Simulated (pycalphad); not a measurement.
Computed with pycalphad from the COST 507 light-alloy database (1999), at 1 atm. The data set is of 1999 and partly superseded. Amounts are mole fractions of atoms. Kinetics are ignored, which matters at the lower temperatures.

Task: Give the equilibrium state of Cr-62Al (at.%) at 550 K.

Result: AL8CR5_L, fraction 0.940, with 61.5 Al at.%; AL9CR4_L, fraction 0.060, with 69.2 Al at.%.

Task: Give the equilibrium state of Cr-62Al (at.%) at 1450 K.

Result: AL8CR5_H, fraction 0.970, with 61.5 Al at.%; LIQUID, fraction 0.030, with 77.2 Al at.%.

Database names, with the compositions (at.%) that they take in these runs: AL8CR5_H: Al 62 Cr 38; AL8CR5_L: Al 62 Cr 38; AL9CR4_L: Al 69 Cr 31.
